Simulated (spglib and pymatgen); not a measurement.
## BaNi9P5 in P6₃/mmc

Space group P6₃/mmc (No. 194); a = b = 6.467 Å, c = 10.819 Å, α = β = 90.00°, γ = 120.00°

```csv
atom,site,symmetry,x,y,z
Ba,2a,-3m.,0.0000,0.0000,0.0000
Ni,12k,.m.,0.5356,0.0712,0.1075
Ni,6h,mm2,0.2033,0.4067,0.2500
P,6h,mm2,0.3517,0.1759,0.2500
P,4f,3m.,0.3333,0.6667,0.0610
```

In the conventional cell, repeated periodically, the Ni atom at (0.2033, 0.4067, 0.2500) of the first cell is replaced by Sc; no atom relaxes.

Q: Which space group has the crystal after this change?

A: Orthorhombic, point group mm2 (order 4, from 24), Pearson symbol oS60. Sites in one of the equivalent settings:

Space group Amm2 (No. 38); a = 10.819 Å, b = 6.467 Å, c = 11.202 Å, α = 90.00°, β = 90.00°, γ = 90.00°

| atom | site | symmetry | x | y | z |
|---|---|---|---|---|---|
| Ba | 4c | .m. | 0.2500 | 0.0000 | 0.0000 |
| Ni | 8f | 1 | 0.1425 | 0.3034 | 0.2322 |
| Ni | 8f | 1 | 0.3575 | 0.1966 | 0.2678 |
| Ni | 4c | .m. | 0.3575 | 0.0000 | 0.4644 |
| Ni | 4c | .m. | 0.1425 | 0.0000 | 0.5356 |
| Ni | 4e | m.. | 0.5000 | 0.3050 | 0.1017 |
| Ni | 4d | m.. | 0.0000 | 0.1950 | 0.3983 |
| Sc | 2a | mm2 | 0.0000 | 0.0000 | 0.2033 |
| Ni | 2b | mm2 | 0.5000 | 0.5000 | 0.2967 |
| P | 4d | m.. | 0.0000 | 0.2638 | 0.0879 |
| P | 4e | m.. | 0.5000 | 0.2362 | 0.4121 |
| P | 2b | mm2 | 0.5000 | 0.5000 | 0.6759 |
| P | 2a | mm2 | 0.0000 | 0.0000 | 0.8241 |
| P | 4c | .m. | 0.3110 | 0.0000 | 0.6667 |
| P | 4c | .m. | 0.1890 | 0.0000 | 0.3333 |

Structure: Materials Project mp-3202, relaxed with DFT. Analysis: spglib and pymatgen, 0.01 Å.
